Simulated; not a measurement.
Checking a run of the unnamed code on Mn₂CuS₄ (P1, 14 atoms in the cell). The aim is a self-consistent single point with DFT, PBE, plane waves, default PAW files.

Cell that was meant: a = 6.8958 Å, b = 6.8958 Å, c = 6.8958 Å, α = 60.00°, β = 60.00°, γ = 60.00°.

Part of the input:

Input for the unnamed code:
```yaml
    - { symbol: S, position: [0.88556500, 0.89341100, 0.33219800] }
basis:
  ecutwfc: 30.9 Ry
  ecutrho_ratio: 2
kpoints:
  mp_grid: { grid: [2, 2, 2] }
hamiltonian:
```

The program printed (abridged):

```
WARN basis.ecutrho_ratio = 2 (ecutrho = 840.8318350010292 eV) is below the records' recommended cutoff
   [... lines left out ...]
Space group: P1 (ITA 1), of the structure as read, at distance tolerance 6.1e-5 Å
Magnetic group: BNS 1.1 (UNI 1), of the structure as read, at distance tolerance 6.1e-5 Å
k-points: 8
Initial density: superposition of atomic densities (chi_scale 0.1, normalization cell, long waves kept (reshape's long-wave potential 0.10 eV rms))
Starting moments: Σ|m| = 16 μB on 4 of 14 sites
Initial wavefunctions: pseudopotential atomic-orbital guess
Eigensolver: davidson
Functional: x = pbe(κ = 0.804, μ = 0.2195149727645171), c = pbe(β = 0.06672455060314922)
SCF iter   1: F=—  HF=-36074.973594 eV  |F-HF|=—  |Δ(HF+E_count)|=         —  Δρ=2.92e-1 (↑2.81e-1 ↓2.92e-1)  dr2=8.49e2  dr2_m=7.34e0  M=9.069 μB ∫|m|=10.624 μB  β_m=0.30  ethr=3.10e-3  ⟨swp⟩=9.1  Hψ=6701  notcnv=0
Mixer restart at iter 1: flushing history
all-band conjugate gradients solve this SCF's bands
preconditioner: auto → Kerker (q_TF=auto, 2.526 Å⁻¹)
   [... lines left out ...]
SCF iter  25: F=—  HF=-36069.751773 eV  |F-HF|=—  |Δ(HF+E_count)|=   4.07e-8  S|Δr|=    0.00e0  Δρ=9.18e-6 (↑4.66e-6 ↓9.18e-6)  dr2=5.51e-7  dr2_m=2.01e-8  M=9.858 μB ∫|m|=10.916 μB  β_m=0.37  ethr=2.36e-10  ⟨swp⟩=2.0  Hψ=1561  notcnv=0  defer=191
SCF iter  26: F=-36069.751773 eV  HF=-36069.751773 eV  |F-HF|=1.24e-8  |Δ(HF+E_count)|=   1.11e-8  S|Δr|=    0.00e0  Δρ=2.61e-6 (↑2.61e-6 ↓2.49e-6)  dr2=5.12e-8  dr2_m=4.26e-9  M=9.859 μB ∫|m|=10.916 μB  ethr=6.85e-11  ⟨swp⟩=11.4  Hψ=7143  notcnv=0
SCF 1 converged in 26 iterations: F = -36069.751773 eV  dr2 = 5.12e-8
Stability not checked (fill_not_monotonic)
Magnetization: 9.8586 μB (77.9293 up, 68.0707 down)
Absolute magnetization: 10.9169 μB (∫|ρ↑−ρ↓|, with the PAW one-centre terms)
Spin contamination: 0.3250 ħ² per cell (⟨S²⟩ above its minimum at these occupations)
Per-site moments (μB) at R_I (Å): [(2.2860015461106182, 0.93928659961346), (2.2397897817142645, 0.9246898701986433), (2.318947634525581, 0.9417275549954646), (2.3157567437083215, 0.9353754866757571), (-0.004778918756974016, 0.9476914838380937), [...]
   [... lines left out ...]
Free energy (F): -36069.751773 eV
Fermi energy:    9.824106 eV
   [... lines left out ...]
  P = ⅓ Tr σ = 0.7960 GPa (7.960 kbar)
  The stress holds the Pulay correction, which leaves out the density cutoff's part. Without it, at fixed plane waves, as pw.x and ABINIT print it …
settings of this run that can trade accuracy for cost: basis.ecutrho_ratio < 4. Do not mix this run's numbers with those of runs without the same settings …
```

Q: Is this run sound? If not, what is wrong?

A: The results are close to the sound ones and would serve for rough work. The doubtful point is a density cutoff or grid that is too coarse. The charge density holds wave vectors up to twice those of the orbitals (four times the energy cutoff), and augmentation charges need more still. The run converged in 26 iterations without an error; against the sound input the free energy drops by 2.4 meV/atom, the pressure goes from 0.64 to 0.80 GPa, the largest force stays at 1.890 eV/Å and the size of the net moment stays at 0.70 μB/atom. The full log also holds (shortened here): “WARN basis.ecutrho_ratio = 2 (ecutrho = 840.8318350010292 eV) is below the records' recommended cutoff”. At a fixed set of plane waves, without the program's Pulay estimate, the pressure is 0.76 GPa against 0.60 GPa.

An input that runs soundly differs in these lines (not the only fix; some lines may just follow from the change or write a value another way):
```diff
-  ecutrho_ratio: 2
```

With that input, the run converged in 26 iterations: free energy E − TS (on the zero of these files) -36069.7176 eV; Fermi level (on the code's own zero) 9.82 eV; pressure 0.64 GPa; largest force (vector length) 1.890 eV/Å; size of the cell's spin moment 9.86 μB (DFT, PBE, plane waves, default PAW files).

On the sound input: the starting cell was generated: these elements placed on a structure prototype, without a prior relaxation; it need not be a known phase or ordering of this composition. Its atoms were displaced at random. The magnetic order is the one reached from the typed start; others were not searched systematically. Forces in this geometry exceed 1 eV/Å. The unnamed code's pressure includes its estimate of the finite-basis (Pulay) stress. Without a gap this mesh is coarse (it stands for a supercell whose shortest vector is 14 Å).
